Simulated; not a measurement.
This concerns the reaction energy. Reaction: Ti4O7 (Pmm2) → 2 Ti2O3 (Imm2) + 1/2 O2 (gas). A negative value means that the right-hand side lies lower.

Ti2O3 (Imm2), 5 atoms in the cell; this is a cell whose start was taken from, or built on, an entry of a structure database, and that this text hasn't matched to a measured one; metallic (partly filled levels) with PBE; spin state with PBE: run without spin, k-point mesh 10×10×10 on the run's own vectors.
```
CELL_PARAMETERS angstrom
      0.00000    -3.80104     0.00000
      3.42116     0.00000     0.00000
     -1.71058     1.90052     5.15806
ATOMIC_POSITIONS crystal
  Ti 0.00332 0.00332 0.00664
  Ti 0.73561 0.23561 0.47122
  O  0.19866 0.19866 0.39733
  O  0.81659 0.81659 0.63317
  O  0.53867 0.03867 0.07734
```

Ti4O7 (Pmm2), 11 atoms in the cell; this is a cell whose start was taken from, or built on, an entry of a structure database, and that this text hasn't matched to a measured one; metallic (partly filled levels) with PBE; spin state with PBE: run without spin, k-point mesh 10×10×4 on the run's own vectors.
```yaml
crystal:
  lattice:
    - [3.68242, 0.00000, 0.00000]
    - [0.00000, 3.80737, 0.00000]
    - [0.00000, 0.00000, 9.92384]
  atoms:
    - { symbol: Ti, position: [0.00000, 0.00000, 0.00060] }
    - { symbol: Ti, position: [0.00000, 0.50000, 0.24204] }
    - { symbol: Ti, position: [0.50000, 0.50000, 0.50342] }
    - { symbol: Ti, position: [0.50000, 0.00000, 0.74512] }
    - { symbol: O, position: [0.00000, 0.00000, 0.20515] }
    - { symbol: O, position: [0.50000, 0.50000, 0.31021] }
    - { symbol: O, position: [0.00000, 0.50000, 0.04422] }
    - { symbol: O, position: [0.50000, 0.00000, 0.95322] }
    - { symbol: O, position: [0.50000, 0.50000, 0.70424] }
    - { symbol: O, position: [0.00000, 0.00000, 0.79440] }
    - { symbol: O, position: [0.50000, 0.00000, 0.54025] }
```

An isolated O2 molecule (triplet) in a box of 11 × 11 × 13 Å.

Computed with an electronic-structure code (plane waves, PAW), the program's default PAW set, cutoff 500 eV. The structures are at rest with PBE; other levels are single points on them. Neutral cells; Fermi-Dirac smearing of at most 0.05 eV in the solids, energies taken to zero width. The lattices are those relaxed with PBE, so at other levels the solids can be strained. A dispersion term (D3(BJ), or D4 for r2SCAN) was computed beside these levels and is taken off wherever the name lacks it. The PAW files were made for PBE and serve at the other functionals too. Space groups of crystals are read within 0.01 Å. No zero-point or thermal terms. No structure search was made; lower ones may exist.

What is the computed value (r2SCAN)?

4.98 eV, for Ti4O7 (Pmm2) → 2 Ti2O3 (Imm2) + 1/2 O2 (gas).

The program is an electronic-structure code.
